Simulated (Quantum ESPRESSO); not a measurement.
Output of a Quantum ESPRESSO run (abridged):

```
     G-vector sticks info
     --------------------
     sticks:   dense  smooth     PW     G-vecs:    dense   smooth      PW
     Sum         673     535    163                11311     8099    1459

     bravais-lattice index     =            2
     lattice parameter (alat)  =       9.8432  a.u.
     unit-cell volume          =     238.4238 (a.u.)^3
     number of atoms/cell      =            2
     number of atomic types    =            2
     number of electrons       =        16.00
     number of Kohn-Sham states=           16
     kinetic-energy cutoff     =      40.0000  Ry
     charge density cutoff     =     200.0000  Ry
     scf convergence threshold =      1.0E-10
     mixing beta               =       0.7000
     number of iterations used =            8  plain     mixing
     Exchange-correlation=  SLA  PW   PBX  PBC
                           (   1   4   3   4   0   0   0)

     crystal axes: (cart. coord. in units of alat)
               a(1) = (  -0.500000   0.000000   0.500000 )
               a(2) = (   0.000000   0.500000   0.500000 )
               a(3) = (  -0.500000   0.500000   0.000000 )

     reciprocal axes: (cart. coord. in units 2 pi/alat)
               b(1) = ( -1.000000 -1.000000  1.000000 )
               b(2) = (  1.000000  1.000000  1.000000 )
               b(3) = ( -1.000000  1.000000 -1.000000 )

     ./mg_pbe_v1.4.uspp.F.UPF
     Pseudo is Ultrasoft, Zval = 10.0
     Using radial grid of  821 points,  7 beta functions with:
     Q(r) pseudized with  8 coefficients,  rinner =    1.200   1.200   1.200
                                                       1.200   1.200

     ./s_pbe_v1.4.uspp.F.UPF
     Pseudo is Ultrasoft + core correction, Zval =  6.0
     Using radial grid of  907 points,  6 beta functions with:
     Q(r) pseudized with  8 coefficients,  rinner =    1.300   1.300   1.300
                                                       1.300   1.300

     atomic species   valence    mass     pseudopotential
     Mg               10.00    24.30500     Mg( 1.00)
     S                 6.00    32.06000     S ( 1.00)

     48 Sym. Ops., with inversion, found

   Cartesian axes

     site n.     atom                  positions (alat units)
         1        Mg     tau(   1) = (   0.0000000   0.0000000   0.0000000  )
         2        S      tau(   2) = (  -0.5000000   0.5000000   0.5000000  )

     number of k points=    56
                       cart. coord. in units 2pi/alat
        k(    1) = (   0.0000000   0.0000000   0.0000000), wk =   0.0015026
        k(    2) = (  -0.0909091   0.0909091  -0.0909091), wk =   0.0120210
        k(    3) = (  -0.1818182   0.1818182  -0.1818182), wk =   0.0120210
   [... 53 lines left out ...]

     Dense  grid:    11311 G-vectors     FFT dimensions: (  32,  32,  32)

     Smooth grid:     8099 G-vectors     FFT dimensions: (  30,  30,  30)

     Initial potential from superposition of free atoms

     starting charge      15.6997, renormalised to      16.0000

     Self-consistent Calculation

     iteration #  1     ecut=    40.00 Ry     beta= 0.70
     Davidson diagonalization with overlap
     ethr =  1.00E-02,  avg # of iterations =  6.5

     total energy              =    -149.58463061 Ry
     estimated scf accuracy    <       0.16748268 Ry

     iteration #  2     ecut=    40.00 Ry     beta= 0.70
     Davidson diagonalization with overlap
     ethr =  1.05E-03,  avg # of iterations =  2.3

     total energy              =    -149.62893220 Ry
     estimated scf accuracy    <       0.02592164 Ry

     iteration #  3     ecut=    40.00 Ry     beta= 0.70
     Davidson diagonalization with overlap
     ethr =  1.62E-04,  avg # of iterations =  2.8

     total energy              =    -149.63357965 Ry
     estimated scf accuracy    <       0.00059397 Ry

   [... 3 blocks of this kind left out ...]

     iteration #  7     ecut=    40.00 Ry     beta= 0.70
     Davidson diagonalization with overlap
     ethr =  1.39E-11,  avg # of iterations =  3.5

     total energy              =    -149.63363959 Ry
     estimated scf accuracy    <          1.3E-10 Ry

     iteration #  8     ecut=    40.00 Ry     beta= 0.70
     Davidson diagonalization with overlap
     ethr =  7.84E-13,  avg # of iterations =  2.1

     End of self-consistent calculation

          k = 0.0000 0.0000 0.0000 (   965 PWs)   bands (ev):

   -68.5398 -35.3037 -35.3037 -35.3037  -6.4479   6.1978   6.1978   6.1978
     9.8897  14.1244  14.1244  14.1244  16.4678  16.4678  18.7340  19.4419

          k =-0.0909 0.0909-0.0909 (   992 PWs)   bands (ev):

   -68.5398 -35.3042 -35.3037 -35.3037  -6.3672   5.5846   6.1427   6.1427
    10.3915  13.9005  14.2810  14.2810  16.0538  16.0538  19.0702  19.6425

   [... 54 blocks of this kind left out ...]

     highest occupied, lowest unoccupied level (ev):     6.1978    9.0668

!    total energy              =    -149.63363959 Ry
     estimated scf accuracy    <          4.6E-12 Ry

     The total energy is the sum of the following terms:
     one-electron contribution =     -98.71428099 Ry
     hartree contribution      =      51.20214978 Ry
     xc contribution           =     -25.48903400 Ry
     ewald contribution        =     -76.63247438 Ry

     convergence has been achieved in   8 iterations

     Forces acting on atoms (cartesian axes, Ry/au):

     atom    1 type  1   force =     0.00000000    0.00000000    0.00000000
     atom    2 type  2   force =    -0.00000000   -0.00000000   -0.00000000

     Total force =     0.000000     Total SCF correction =     0.000000

          total   stress  (Ry/bohr**3)                   (kbar)     P=        8.51
   0.00005786   0.00000000   0.00000000            8.51        0.00        0.00
   0.00000000   0.00005786  -0.00000000            0.00        8.51       -0.00
   0.00000000  -0.00000000   0.00005786            0.00       -0.00        8.51

   JOB DONE.
```

Problem. Write an input that gives this output.

Solution. Other spellings and defaults could give the same log, and not every line can be read from it. The input that was run (DFT, PBE, plane waves, GBRV 1.5 ultrasoft (PBE) pseudopotentials):

```fortran
&CONTROL
    calculation = 'scf'
    prefix = 'scf'
    outdir = './out'
    pseudo_dir = './'
    tprnfor = .true.
    tstress = .true.
/
&SYSTEM
    ibrav = 2
    A = 5.208800000
    nat = 2
    ntyp = 2
    ecutwfc = 40
    ecutrho = 200
    occupations = 'fixed'
    nbnd = 16
/
&ELECTRONS
    conv_thr = 1.0d-10
/
ATOMIC_SPECIES
Mg    24.3050  mg_pbe_v1.4.uspp.F.UPF
S     32.0600  s_pbe_v1.4.uspp.F.UPF
ATOMIC_POSITIONS {angstrom}
Mg    0.000000000    0.000000000    0.000000000
S    -2.604400000    2.604400000    2.604400000
K_POINTS {automatic}
11 11 11  0 0 0
```

The starting cell comes from a database of computed structures (which also holds hypothetical and non-ambient phases and stackings), without a prior relaxation at this level.
